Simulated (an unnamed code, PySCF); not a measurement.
C3H8ClFSi, SMILES C[Si@H](F)CCCl. Atoms are numbered in the order given.

```xyz
14

C      2.7094    -0.6698     0.5539
Si     1.0785    -0.0129    -0.0705
F      0.9337     1.5231     0.4669
C     -0.3484    -1.0433     0.6009
C     -1.5957    -1.0378    -0.2721
Cl    -2.1554     0.6357    -0.5812
H      2.7172    -0.7159     1.6549
H      3.5441    -0.0265     0.2340
H      2.8943    -1.6856     0.1671
H      1.0389     0.0184    -1.5589
H     -0.5921    -0.6699     1.6104
H     -0.0041    -2.0862     0.7239
H     -1.4005    -1.4895    -1.2552
H     -2.4350    -1.5731     0.1934
```
Charge 0, spin multiplicity 1.

Geometry: ωB97X-D3(BJ)/def2-SVP. The structure was generated by enumeration; whether it is a known compound was not checked. One conformer was computed; it need not be the lowest.

Two levels are set side by side: PBE-D3(BJ)/def2-SVP (unnamed code) and ωB97X-D3(BJ)/def2-SVP (PySCF). Each level has its own optimised geometry; the coordinates shown are those of the second. Frequencies come from the Hessian of PySCF at each geometry. Differences are taken from unrounded values.

| quantity | ωB97X-D3(BJ) |
|---|---|
| mean bond length (Å) | 1.377 |
| bond C1–Si2 (Å) | 1.866 |
| bond Si2–F3 (Å) | 1.634 |
| bond Si2–C4 (Å) | 1.884 |
| bond C4–C5 (Å) | 1.522 |
| bond C5–Cl6 (Å) | 1.792 |
| bond C1–H7 (Å) | 1.102 |
| bond C1–H8 (Å) | 1.101 |
| bond C1–H9 (Å) | 1.103 |
| bond Si2–H10 (Å) | 1.489 |
| bond C4–H11 (Å) | 1.104 |
| bond C4–H12 (Å) | 1.105 |
| bond C5–H13 (Å) | 1.099 |
| bond C5–H14 (Å) | 1.099 |
| highest harmonic wavenumber (cm⁻¹) | 3183 |
| mean harmonic wavenumber (cm⁻¹) | 1300 |
| zero-point energy (kcal/mol) | 66.88 |

Problem. What does PBE-D3(BJ) give, and how far is it from ωB97X-D3(BJ)? (Estimate from the structure and the level; the computed values follow.)

Solution. 
```
quantity                            PBE-D3(BJ)  PBE-D3(BJ) minus ωB97X-D3(BJ)
----------------------------------  ----------  -----------------------------
mean bond length (Å)                     1.386                          0.010
bond C1–Si2 (Å)                          1.875                          0.010
bond Si2–F3 (Å)                          1.646                          0.012
bond Si2–C4 (Å)                          1.897                          0.013
bond C4–C5 (Å)                           1.523                          0.001
bond C5–Cl6 (Å)                          1.810                          0.019
bond C1–H7 (Å)                           1.109                          0.007
bond C1–H8 (Å)                           1.109                          0.007
bond C1–H9 (Å)                           1.110                          0.007
bond Si2–H10 (Å)                         1.503                          0.014
bond C4–H11 (Å)                          1.112                          0.008
bond C4–H12 (Å)                          1.114                          0.009
bond C5–H13 (Å)                          1.108                          0.009
bond C5–H14 (Å)                          1.108                          0.009
highest harmonic wavenumber (cm⁻¹)        3081                           -101
mean harmonic wavenumber (cm⁻¹)           1247                            -53
zero-point energy (kcal/mol)             64.18                          -2.70
```

GGA bonds tend to be longer and softer than those of functionals with exact exchange. Differences between two approximate levels are no errors against the true value.
